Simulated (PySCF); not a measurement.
Dipole moment (D) of eight silicon and germanium compounds: PBE beside CAM-B3LYP, computed with PySCF for isolated molecules in the bases named; differences from unrounded values. The eight are the first of their class met in an unordered collection, after screening for sound electronic states; none was chosen by its value, except that the dipole had to exceed 0.05 D. Each molecule has one DFT geometry for both levels.

| molecule | basis | CAM-B3LYP | PBE | difference |
|---|---|---|---|---|
| BFH6O2Si2, SMILES B(O)(O)[SiH2][SiH2]F | def2-TZVP | 0.65 | 0.57 | -0.08 |
| C₂H₆O₂Si₂, SMILES [SiH2]1OC=CO[SiH2]1 | def2-TZVP | 0.76 | 0.63 | -0.12 |
| CH4ClFOSi, SMILES F[Si@H](CO)Cl | def2-TZVP | 2.22 | 2.14 | -0.08 |
| C₂H₅ClOSi, SMILES O([SiH2]Cl)C=C | def2-TZVP | 1.89 | 1.62 | -0.27 |
| C2H6N2OSi, SMILES N([SiH2]NC)=C=O | def2-TZVP | 2.90 | 2.82 | -0.08 |
| Ge(H)2(Br)(Me) (CH₅BrGe), SMILES [CH3][GeH2][Br] | def2-TZVPD | 2.45 | 2.33 | -0.13 |
| CH7BO2Si, SMILES COB(O)[SiH3] | def2-TZVP | 1.27 | 0.94 | -0.32 |
| CH8GeSi, SMILES C[SiH2][GeH3] | def2-TZVP | 0.98 | 1.02 | 0.04 |

PBE lies below CAM-B3LYP in 7 and above it in 1 of the eight; the mean signed difference is -0.13 and the largest -0.32 D.
